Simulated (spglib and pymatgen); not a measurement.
Sr₁₂Sn₄N₃: one structure

```cif
data_N3Sn4Sr12
_chemical_formula_sum 'Sr12 Sn4 N3'
_space_group_name_H-M_alt 'P4/mmm'
_space_group_IT_number 123
_space_group_name_Hall '-P 4 2'
_cell_length_a 5.25096
_cell_length_b 5.25096
_cell_length_c 21.19078
_cell_angle_alpha 90.000
_cell_angle_beta 90.000
_cell_angle_gamma 90.000
loop_
_atom_site_label
_atom_site_type_symbol
_atom_site_symmetry_multiplicity
_atom_site_Wyckoff_symbol
_atom_site_fract_x
_atom_site_fract_y
_atom_site_fract_z
_atom_site_occupancy
Sr1 Sr 2 h 0.50000 0.50000 0.13680 1
Sr2 Sr 2 h 0.50000 0.50000 0.37750 1
Sr3 Sr 2 f 0.00000 0.50000 0.00000 1
Sr4 Sr 4 i 0.00000 0.50000 0.25500 1
Sr5 Sr 2 e 0.00000 0.50000 0.50000 1
Sn1 Sn 2 g 0.00000 0.00000 0.11680 1
Sn2 Sn 2 g 0.00000 0.00000 0.37500 1
N1 N 2 h 0.50000 0.50000 0.25000 1
N2 N 1 d 0.50000 0.50000 0.50000 1
```

**Question.** Which lines does a powder of this crystal give with Ag Kα radiation (λ = 0.560885 Å)?

**Answer.** Simulated powder pattern, Ag Kα, λ = 0.560885 Å (kinematic, ideal powder, no thermal factors, no anomalous dispersion; the 30 strongest lines at most, above 1 %, up to 2θ = 30°):

```csv
2θ (°),I/Imax (%),hkl
8.63,2.2,(104)
8.66,1.1,(110)
10.58,100,(114)
12.15,19,(008)
12.26,39,(200)
17.30,28,(208)
17.38,15,(220)
20.26,15,(1 1 12)
20.39,34,(314)
21.26,15,(228)
24.45,2.0,(0 0 16)
24.67,5.3,(400)
26.81,12,(3 1 12)
26.91,7.3,(334)
27.44,5.4,(2 0 16)
27.59,6.8,(408)
27.64,7.4,(420)
```

Coordinates from mp-1218874 of the Materials Project (computed, not measured). Worked out with spglib and pymatgen to 0.01 Å.
